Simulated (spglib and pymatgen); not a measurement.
Simulated powder pattern, Co Kα, λ = 1.79026 Å (kinematic, ideal powder, no thermal factors, no anomalous dispersion; the 14 strongest lines at most, above 1 %, up to 2θ = 90°):

```json
[
 {"2θ (°)": "22.46", "I/Imax (%)": "5.2"},
 {"2θ (°)": "26.01", "I/Imax (%)": "100"},
 {"2θ (°)": "37.07", "I/Imax (%)": "13"},
 {"2θ (°)": "37.16", "I/Imax (%)": "17"},
 {"2θ (°)": "43.82", "I/Imax (%)": "8.3"},
 {"2θ (°)": "53.50", "I/Imax (%)": "22"},
 {"2θ (°)": "60.36", "I/Imax (%)": "16"},
 {"2θ (°)": "60.49", "I/Imax (%)": "21"},
 {"2θ (°)": "66.82", "I/Imax (%)": "6.3"},
 {"2θ (°)": "66.88", "I/Imax (%)": "7.6"},
 {"2θ (°)": "78.95", "I/Imax (%)": "4.2"},
 {"2θ (°)": "79.18", "I/Imax (%)": "6.3"},
 {"2θ (°)": "84.82", "I/Imax (%)": "8.2"},
 {"2θ (°)": "84.93", "I/Imax (%)": "3.7"}
]
```

Q: Which structure gives this pattern?
A) Cs2ZrF6, P-3m1 (No. 164), a = b = 6.3881 Å, c = 4.9606 Å, α = β = 90.00°, γ = 120.00°
B) Zr2FeCo3, R-3m, hexagonal axes (No. 166), a = b = 5.0100 Å, c = 11.8100 Å, α = β = 90.00°, γ = 120.00°
C) ZrAlFe4, F-43m (No. 216), a = b = c = 6.8677 Å, α = β = γ = 90.00°
D) ZrFeF6, R-3, hexagonal axes (No. 148), a = b = 5.6317 Å, c = 13.7448 Å, α = β = 90.00°, γ = 120.00°

A: D, ZrFeF6, R-3, hexagonal axes (No. 148), a = b = 5.6317 Å, c = 13.7448 Å, α = β = 90.00°, γ = 120.00°

Other candidates: ZrAlFe4, DFT-relaxed, Materials Project mp-1215319; Zr2FeCo3, DFT-relaxed, Materials Project mp-1215554; Cs2ZrF6, DFT-relaxed, Materials Project mp-7903.

Coordinates from mp-562418 of the Materials Project (computed, not measured). Worked out with spglib and pymatgen to 0.01 Å.
